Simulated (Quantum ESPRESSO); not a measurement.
## A self-consistent single point of Ru (P6_3/mmc, 2 atoms in the cell) with Quantum ESPRESSO

Level of theory: PBE, PSlibrary ultrasoft (PBE) pseudopotentials (plane waves; Quantum ESPRESSO 7.5).

Input as run:

```fortran
&control
  calculation = 'scf'
  prefix = 'run'
  outdir = './out'
  pseudo_dir = './'
  tprnfor = .true.
  tstress = .true.
/
&system
  ibrav = 0
  nat = 2
  ntyp = 1
  ecutwfc = 60
  ecutrho = 420
  occupations = 'smearing'
  smearing = 'fermi-dirac'
  degauss = 0.0099958
/
&electrons
  conv_thr = 1e-10
  mixing_beta = 0.3
/
ATOMIC_SPECIES
Ru   101.0700  Ru.pbe-spn-rrkjus_psl.1.0.0.UPF
ATOMIC_POSITIONS bohr
Ru    2.5605788966    1.4783509152    2.0220069534
Ru    2.5605788966   -1.4783509152    6.0660208601
K_POINTS automatic
9 9 5  0 0 0
CELL_PARAMETERS angstrom
   1.3549999988    -2.3469288421     0.0000000000
   1.3549999988     2.3469288421     0.0000000000
   0.0000000000     0.0000000000     4.2800000000
```

The program printed (abridged):

```
     Message from routine setup:
     using ibrav=0 with symmetry is DISCOURAGED, use correct ibrav instead
     G-vector sticks info
     --------------------
     sticks:   dense  smooth     PW     G-vecs:    dense   smooth      PW
     Sum         757     433    139                26741    11535    1937

     bravais-lattice index     =            0
     lattice parameter (alat)  =       5.1212  a.u.
     unit-cell volume          =     183.7002 (a.u.)^3
     number of atoms/cell      =            2
     number of atomic types    =            1
     number of electrons       =        32.00
     number of Kohn-Sham states=           20
     kinetic-energy cutoff     =      60.0000  Ry
     charge density cutoff     =     420.0000  Ry
     scf convergence threshold =      1.0E-10
     mixing beta               =       0.3000
     number of iterations used =            8  plain     mixing
     Exchange-correlation= PBE
                           (   1   4   3   4   0   0   0)

     crystal axes: (cart. coord. in units of alat)
               a(1) = (   0.500000  -0.866025   0.000000 )
               a(2) = (   0.500000   0.866025   0.000000 )
               a(3) = (   0.000000   0.000000   1.579336 )

     reciprocal axes: (cart. coord. in units 2 pi/alat)
               b(1) = (  1.000000 -0.577350  0.000000 )
               b(2) = (  1.000000  0.577350 -0.000000 )
               b(3) = ( -0.000000  0.000000  0.633178 )

     ./Ru.pbe-spn-rrkjus_psl.1.0.0.UPF
     Pseudo is Ultrasoft + core correction, Zval = 16.0
     Using radial grid of 1233 points,  6 beta functions with:
     Q(r) pseudized with 0 coefficients

     atomic species   valence    mass     pseudopotential
     Ru               16.00   101.07000     Ru( 1.00)

     24 Sym. Ops., with inversion, found (12 have fractional translation)

   Cartesian axes

     site n.     atom                  positions (alat units)
         1        Ru     tau(   1) = (   0.5000000   0.2886751   0.3948339  )
         2        Ru     tau(   2) = (   0.5000000  -0.2886751   1.1845018  )

     number of k points=    36  Fermi-Dirac smearing, width (Ry)=  0.0100
                       cart. coord. in units 2pi/alat
        k(    1) = (   0.0000000   0.0000000   0.0000000), wk =   0.0049383
        k(    2) = (   0.0000000   0.0000000   0.1266355), wk =   0.0098765
        k(    3) = (   0.0000000   0.0000000   0.2532710), wk =   0.0098765
   [... 33 lines left out ...]

     Dense  grid:    26741 G-vectors     FFT dimensions: (  36,  36,  54)

     Smooth grid:    11535 G-vectors     FFT dimensions: (  25,  25,  40)

     Initial potential from superposition of free atoms

     starting charge      31.9987, renormalised to      32.0000

     Self-consistent Calculation

     iteration #  1     ecut=    60.00 Ry     beta= 0.30
     Davidson diagonalization with overlap
     ethr =  1.00E-02,  avg # of iterations =  3.2

     Threshold (ethr) on eigenvalues was too large:
     Diagonalizing with lowered threshold

     Davidson diagonalization with overlap
     ethr =  1.17E-04,  avg # of iterations =  2.5

     total energy              =    -394.21785523 Ry
     estimated scf accuracy    <       0.04321020 Ry

     iteration #  2     ecut=    60.00 Ry     beta= 0.30
     Davidson diagonalization with overlap
     ethr =  1.35E-04,  avg # of iterations =  2.2

     total energy              =    -394.21909863 Ry
     estimated scf accuracy    <       0.00585842 Ry

     iteration #  3     ecut=    60.00 Ry     beta= 0.30
     Davidson diagonalization with overlap
     ethr =  1.83E-05,  avg # of iterations =  2.0

     total energy              =    -394.22026876 Ry
     estimated scf accuracy    <       0.00034821 Ry

   [... 5 blocks of this kind left out ...]

     iteration #  9     ecut=    60.00 Ry     beta= 0.30
     Davidson diagonalization with overlap
     ethr =  3.05E-11,  avg # of iterations =  2.0

     total energy              =    -394.22030561 Ry
     estimated scf accuracy    <          2.8E-10 Ry

     iteration # 10     ecut=    60.00 Ry     beta= 0.30
     Davidson diagonalization with overlap
     ethr =  8.83E-13,  avg # of iterations =  2.8

     End of self-consistent calculation

          k = 0.0000 0.0000 0.0000 (  1459 PWs)   bands (ev):

   -49.4971 -49.2936 -19.9687 -19.0517 -19.0517 -18.8803 -18.8803 -18.8267
    15.6788  17.4675  21.0610  21.0610  21.2641  21.7446  21.7446  22.2583
    22.2583  24.8374  24.8374  24.9555

          k = 0.0000 0.0000 0.1266 (  1442 PWs)   bands (ev):

   -49.4779 -49.3132 -19.8643 -19.0352 -19.0352 -18.9407 -18.8966 -18.8966
    16.1153  17.6057  20.8685  20.8685  21.0575  21.5023  21.5023  22.7959
    22.7959  23.6558  24.8361  24.8361

   [... 34 blocks of this kind left out ...]

     the Fermi energy is    23.7163 ev

!    total energy              =    -394.22030561 Ry
     estimated scf accuracy    <          8.2E-11 Ry
     smearing contrib. (-TS)   =      -0.00657257 Ry
     internal energy E=F+TS    =    -394.21373304 Ry

     The total energy is F=E-TS. E is the sum of the following terms:
     one-electron contribution =     -65.00040405 Ry
     hartree contribution      =      56.51442806 Ry
     xc contribution           =     -58.03973460 Ry
     ewald contribution        =    -327.68802246 Ry

     convergence has been achieved in  10 iterations

     Forces acting on atoms (cartesian axes, Ry/au):

     atom    1 type  1   force =     0.00000000   -0.00000000    0.00000000
     atom    2 type  1   force =    -0.00000000    0.00000000    0.00000000

     Total force =     0.000000     Total SCF correction =     0.000000

          total   stress  (Ry/bohr**3)                   (kbar)     P=       29.25
   0.00020108  -0.00000000   0.00000000           29.58       -0.00        0.00
  -0.00000000   0.00020108   0.00000000           -0.00       29.58        0.00
   0.00000000   0.00000000   0.00019437            0.00        0.00       28.59

   JOB DONE.
```

The run converged in 10 iterations.

The starting cell has typed, rounded lattice constants, without a prior relaxation at this level. Spin polarisation is off.
